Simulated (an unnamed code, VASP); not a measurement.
# PtF2 in two plane-wave programs, part 2 of 2

One calculation is typed for both programs; each brings its own data sets. How far apart do they land? Of the first pair: The structure shown is the start of the unnamed-code relaxation below; VASP solves that cell, so the two are compared at the walk's first step.

VASP 6.6.1 and the unnamed code.

So far: The starting structure; the unnamed code: relaxation, PBEsol; VASP: single point, PBEsol, start cell, pair 1.

## 3. VASP: single point, PBEsol, start cell, pair 1 (continued)

Level of this step: PBEsol; plane waves and PAW (Pt, F) (VASP).

Numbers of over 12 decimals in the logs are rounded to 6 here.

Parts of OUTCAR (step 3):

```text
ion  position               nearest neighbor table
   1  0.000  0.000  0.321-   3 2.23   3 2.23   3 2.23   2 2.23   2 2.23   2 2.23
   2  0.333  0.667  0.366-   1 2.23   1 2.23   1 2.23
   3  0.667  0.333  0.275-   1 2.23   1 2.23   1 2.23

  LATTYP: Found a hexagonal cell.
 ALAT       =     3.1220000000
 C/A-ratio  =     9.3055586163

 Subroutine GETGRP returns: Found 12 space group operations
 (whereof  6 operations were pure point group operations)

The static configuration has the point symmetry C_3v.
 The point group associated with its full space group is D_3d.

 Found     12 irreducible k-points:

   k-points           NKPTS =     12   k-points in BZ     NKDIM =     12   number of bands    NBANDS=     18

   dimension x,y,z NGX =    24 NGY =   24 NGZ =  216
   dimension x,y,z NGXF=    48 NGYF=   48 NGZF=  432

   ENCUT  =  520.0 eV  38.22 Ry    6.18 a.u.   5.80  5.80 54.02*2*pi/ulx,y,z

   NELECT =      24.0000    total number of electrons

 k-points in reciprocal lattice and weights: Automatic mesh
   0.00000000  0.00000000  0.00000000       0.012
   0.11111111  0.00000000  0.00000000       0.074
   0.22222222  0.00000000  0.00000000       0.074
   0.33333333  0.00000000  0.00000000       0.074
   0.44444444  0.00000000  0.00000000       0.074
   0.11111111  0.11111111  0.00000000       0.074
   0.22222222  0.11111111  0.00000000       0.148
   0.33333333  0.11111111  0.00000000       0.148
   0.44444444  0.11111111  0.00000000       0.074
   0.22222222  0.22222222  0.00000000       0.074
   0.33333333  0.22222222  0.00000000       0.148
   0.33333333  0.33333333  0.00000000       0.025

 dipolmoment           0.000000      0.000000     -0.000013 electrons x Angstroem

 average (electrostatic) potential at core
       1 -78.3864       2 -85.0763       3 -85.0762

 E-fermi :  -4.8941

 k-point     1 :       0.0000    0.0000    0.0000
  band No.  band energies     occupation
    ...
      9      -7.0618      2.00000
     10      -7.0618      2.00000
     11      -6.8605      2.00000
     12      -5.0145      1.99516
     13      -5.0145      1.99516
     14      -4.4356      0.00000
     15       0.3974      0.00000
     16       1.4788      0.00000
     17       1.7261      0.00000
     18       1.8196      0.00000

 k-point     2 :       0.1111    0.0000    0.0000
  band No.  band energies     occupation
    ...
      9      -7.1227      2.00000
     10      -6.8995      2.00000
     11      -6.7586      2.00000
     12      -5.1218      1.99998
     13      -4.9760      1.96733
     14      -4.0248      0.00000
     15       0.8214      0.00000
     16       1.7188      0.00000
     17       1.9740      0.00000
     18       2.1028      0.00000

 k-point     3 :       0.2222    0.0000    0.0000
  band No.  band energies     occupation
    ...
      8      -9.7029      2.00000
      9      -7.3448      2.00000
     10      -6.5303      2.00000
     11      -6.4764      2.00000
     12      -5.2274      2.00000
     13      -4.8708      0.47605
     14      -3.0160      0.00000
     15       1.8202      0.00000
     16       2.4338      0.00000
     17       2.7206      0.00000
    ...

  Total        0.7861118      0.7861117     -0.4155435      0.0000000      0.0000000      0.0000000
  in kB        5.1359785      5.1359773     -2.7149093      0.0000000      0.0000000      0.0000000
  external PRESSURE =       2.5190155 kB  Pullay stress =       0.0000000 kB

  energy-cutoff  :      520.00
  volume of cell :      245.23
      direct lattice vectors                 reciprocal lattice vectors
     3.122000000  0.000000000  0.000000000     0.320307495  0.184929640  0.000000000
    -1.561000000  2.703731000  0.000000000     0.000000000  0.369859280  0.000000000
     0.000000000  0.000000000 29.051954000     0.000000000  0.000000000  0.034421093

 POSITION                                       TOTAL-FORCE (eV/Angst)
 -----------------------------------------------------------------------------------
      0.00000      0.00000      9.31299        -0.000000     -0.000000      0.000000
      0.00000      1.80249     10.62598         0.000000      0.000000     -0.116698
      1.56100      0.90124      8.00000        -0.000000     -0.000000      0.116698
 -----------------------------------------------------------------------------------
    total drift:                               -0.000000     -0.001838     -0.002467

  FREE ENERGIE OF THE ION-ELECTRON SYSTEM (eV)
  ---------------------------------------------------
  free  energy   TOTEN  =       -11.4189034391 eV

  energy  without entropy=      -11.4052967380  energy(sigma->0) =      -11.41210009

 vacuum level on the upper side and lower side of the slab         1.678         1.679

 total charge
# of ion       s       p       d       tot
------------------------------------------
    1        0.374   0.339   8.039   8.752
    2        1.750   4.227   0.000   5.977
    3        1.750   4.227   0.000   5.977
--------------------------------------------------
tot          3.874   8.794   8.039  20.707

[... 3 further parts left out ...]
```

## 4. Differences

Known differences besides the potentials themselves: the unnamed code cuts the interaction across the vacuum, VASP repeats the sheet with a dipole correction (LDIPOL); the data sets hold 32 valence electrons in the unnamed code (on its default PAW (the set named soft_2) files) and 24 in VASP; the cutoff is 420 eV in the unnamed code and 520 eV in VASP; the unnamed code makes its cores anew for this functional, VASP keeps those of its PBE data sets. Total energies have different zeros and are not compared.

Forces (eV/Å; atoms numbered as in POSCAR):

| atom | unnamed code x, y, z | VASP x, y, z |
| --- | --- | --- |
| Pt1 | 0.000, 0.000, 0.000 | 0.000, 0.000, 0.000 |
| F2 | 0.000, 0.000, -0.130 | 0.000, 0.000, -0.117 |
| F3 | 0.000, 0.000, 0.130 | 0.000, 0.000, 0.117 |

The forces differ by 6.2 meV/Å r.m.s., which is 11.2 % of the r.m.s. force of 0.055 eV/Å (both taken over all components). Where the cell holds vacuum, a pressure given here is an average over it and none of the material.

## 5. The unnamed code: relaxation, PBEsol

This run makes the geometry at which the two programs are then compared.

The structure compared here is the end of the unnamed-code relaxation.

This is the run of step 2 again, met here at its other cell.

## 6. VASP: single point, PBEsol, relaxed cell, pair 2

The same cell, functional, mesh and smearing now go to VASP, with its own data sets.

INCAR

```
SYSTEM = PtF2
PREC = Accurate
ENCUT = 520
EDIFF = 1E-06
NELM = 120
ISMEAR = -1
SIGMA = 0.02
LREAL = .FALSE.
ALGO = Normal
GGA = PS
NBANDS = 18
LASPH = .TRUE.
LORBIT = 11
LWAVE = .FALSE.
LCHARG = .FALSE.
ISIF = 2
LDIPOL = .TRUE.
IDIPOL = 3
DIPOL = 0.5 0.5 0.321
LVHAR = .TRUE.
GGA_COMPAT = .FALSE.
NELMDL = -8
```

POSCAR

```
PtF2
1.0
    3.5739235133      0.0000000000      0.0000000000
   -1.7869617566      3.0951085537      0.0000000000
    0.0000000000      0.0000000000     29.0519537943
Pt F
1 2
Direct
    0.0000000000      0.0000000000      0.3205632404
    0.3333333333      0.6666666667      0.3450912106
    0.6666666667      0.3333333333      0.2960352702
```

KPOINTS

```
Automatic mesh
0
Gamma
9 9 1
0 0 0
```

PAW data sets: Pt and F (PBE family, release 64).

The run is started by

```
mpirun -np 1 vasp_std
```

Log:

```text
[banner, memory and clock lines left out]
running    1 mpi-ranks, on    1 nodes
[...]
[... a notice as in an earlier step ...]

 LDA part: xc-table for (Slater+PW92), standard interpolation
 POSCAR, INCAR and KPOINTS ok, starting setup
[...]
entering main loop
       N       E                     dE             d eps       ncg     rms          rms(c)
DAV:   1     0.217020488381E+03    0.21702E+03   -0.86242E+03   480   0.955E+02
DAV:   2     0.158352796556E+02   -0.20119E+03   -0.19051E+03   670   0.205E+02
DAV:   3    -0.130432112872E+02   -0.28878E+02   -0.28445E+02   582   0.997E+01
DAV:   4    -0.134880717405E+02   -0.44486E+00   -0.44450E+00   522   0.140E+01
[...]
DAV:  19    -0.122642816437E+02   -0.53342E-05   -0.17227E-07   404   0.148E-03    0.290E-04
DAV:  20    -0.122642863342E+02   -0.46906E-05   -0.29365E-07   400   0.174E-03    0.443E-04
DAV:  21    -0.122642867565E+02   -0.42223E-06   -0.24006E-08   426   0.608E-04
   1 F= -.12264287E+02 E0= -.12262619E+02  d E =-.333620E-02
```

Parts of OUTCAR (step 6):

```text
  Total       -0.0074968     -0.0074968     -0.0781557     -0.0000000      0.0000000      0.0000000
  in kB       -0.0373759     -0.0373759     -0.3896499     -0.0000000      0.0000000      0.0000000
  external PRESSURE =      -0.1548006 kB  Pullay stress =       0.0000000 kB

 POSITION                                       TOTAL-FORCE (eV/Angst)
 -----------------------------------------------------------------------------------
      0.00000      0.00000      9.31299         0.000000      0.000000      0.000000
     -0.00000      2.06341     10.02557         0.000000     -0.000000      0.023792
      1.78696      1.03170      8.60040        -0.000000      0.000000     -0.023792
 -----------------------------------------------------------------------------------
    total drift:                               -0.000000     -0.000000      0.000030

  FREE ENERGIE OF THE ION-ELECTRON SYSTEM (eV)
  ---------------------------------------------------
  free  energy   TOTEN  =       -12.2642867565 eV

  energy  without entropy=      -12.2609505580  energy(sigma->0) =      -12.26261866

[... 1 part as in an earlier step ...]

[... 2 further parts left out ...]
[key lines of the parts left out:]
E-fermi :  -4.3676
```

## 7. Comparison

What differs besides the data sets and the points named for the pairs above, as far as they apply: the data sets hold 32 valence electrons in the unnamed code (on its default PAW (the set named soft_2) files) and 24 in VASP. Total energies have different zeros and are not compared.

The largest component of a force difference here is 22 meV/Å. Where the cell holds vacuum, a pressure given here is an average over it and none of the material.

## 8. What came out

* r.m.s. force difference (single point, PBEsol, start cell, pair 1): 6.2 meV/Å
* r.m.s. force difference (single point, PBEsol, relaxed cell, pair 2): 11 meV/Å

In words: The r.m.s. force difference is 11 meV/Å (single point, PBEsol, relaxed cell, pair 2), within the 12 meV/Å picked in this series as the mark of a large difference. The data sets hold unlike numbers of valence electrons (32 in the unnamed code and 24 in VASP), so part of the differences may come from the potentials. Such differences can come from data sets, numerical settings and the points named under the comparisons, not from the functional's error against experiment.

[Lines on the potential files, build, host, timing and source positions are cut from VASP's logs without a mark.]

[Logs are printed without paths, hosts, clocks, repeated set-up lines and the standing remarks that a program may print on its own settings, such as how far it seeks lower states.]

[Hosts, paths, dates, database ids (printed as entryN), source tags and the programs' standing remarks are cut or masked in the printed files.]

[VASP runs that did not converge can be left out without a line of their own.]
